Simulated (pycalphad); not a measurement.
All values are pycalphad results on the COST 507 light-alloy database (1999) (1 atm), not direct measurements. These are 1990s assessments: newer ones move some temperatures and phases.

Task: How does the equilibrium phase assembly of Al-0.7456Zn-4.4Sn (wt.%) change on cooling from 827 °C to 87 °C?

Result: 
```tsv
T (°C)	phases above	phases below
652.6	liquid	fcc + liquid
227.0	fcc + liquid	bct (Sn) + fcc + liquid
226.9	bct (Sn) + fcc + liquid	bct (Sn) + fcc
```
Changes were sought between steps of 20 K, so a narrower field can be missed.
